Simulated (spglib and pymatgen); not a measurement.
Space group P6₃/mmc (No. 194); a = b = 4.5831 Å, c = 7.5942 Å, α = β = 90.00°, γ = 120.00°

```tsv
atom	site	symmetry	x	y	z
Gd	2a	-3m.	0.0000	0.0000	0.0000
Cu	2c	-6m2	0.3333	0.6667	0.2500
Pb	2d	-6m2	0.6667	0.3333	0.2500
```

In a 2×2×2 supercell of the conventional cell, repeated periodically, the Gd atom at (0.0000, 0.0000, 0.0000) of the first cell is replaced by Sc; no atom relaxes.

Q: Give the symmetry of the changed crystal and its independent sites.

A: Trigonal, point group -3m (order 12, from 24), Pearson symbol hP48. (No energy is implied.) Sites in one of the equivalent settings:

Space group P-3m1 (No. 164); a = b = 9.166 Å, c = 15.188 Å, α = β = 90.00°, γ = 120.00°

| atom | site | symmetry | x | y | z |
|---|---|---|---|---|---|
| Gd | 2c | 3m. | 0.0000 | 0.0000 | 0.2500 |
| Gd | 6i | .m. | 0.5000 | 0.5000 | 0.2500 |
| Sc | 1a | -3m. | 0.0000 | 0.0000 | 0.0000 |
| Gd | 1b | -3m. | 0.0000 | 0.0000 | 0.5000 |
| Gd | 3e | .2/m. | 0.0000 | 0.5000 | 0.0000 |
| Gd | 3f | .2/m. | 0.5000 | 0.5000 | 0.5000 |
| Cu | 6i | .m. | 0.1667 | 0.3333 | 0.1250 |
| Cu | 6i | .m. | 0.3333 | 0.1667 | 0.3750 |
| Cu | 2d | 3m. | 0.6667 | 0.3333 | 0.1250 |
| Cu | 2d | 3m. | 0.3333 | 0.6667 | 0.3750 |
| Pb | 6i | .m. | 0.1667 | 0.3333 | 0.3750 |
| Pb | 6i | .m. | 0.3333 | 0.1667 | 0.1250 |
| Pb | 2d | 3m. | 0.6667 | 0.3333 | 0.3750 |
| Pb | 2d | 3m. | 0.3333 | 0.6667 | 0.1250 |

The structure is the DFT-relaxed one (GGA, GGA+U or r2SCAN) of Materials Project entry mp-1018705. Analysis: spglib and pymatgen, 0.01 Å.
